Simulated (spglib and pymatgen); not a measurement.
Input:

```xyz
4
Lattice="1.5136 0.8739 4.9555 -1.5136 0.8739 4.9555 0.0000 -1.7478 4.9555" Properties=species:S:1:pos:R:3 pbc="T T T"
Ti     0.0000     0.0000    11.1386
Ti     0.0000     0.0000     3.7280
C      1.5136     0.8739     4.9555
N      0.0000     0.0000     7.4333
```

Question: What is the symmetry of this crystal? Give space group, standard cell and sites.

Answer: Trigonal, point group -3m, Pearson symbol hR4; the primitive cell holds 4 atoms. Sites, in one of the equivalent choices of origin:

Space group R-3m, hexagonal axes (No. 166); a = 3.0273 Å, b = 3.0273 Å, c = 14.8666 Å, α = 90.00°, β = 90.00°, γ = 120.00°

| atom | site | symmetry | x | y | z |
|---|---|---|---|---|---|
| Ti | 6c | 3m | 0.0000 | 0.0000 | 0.2508 |
| C | 3a | -3m | 0.0000 | 0.0000 | 0.0000 |
| N | 3b | -3m | 0.0000 | 0.0000 | 0.5000 |

Coordinates from mp-1217142 of the Materials Project (computed, not measured). Worked out with spglib and pymatgen to 0.01 Å.
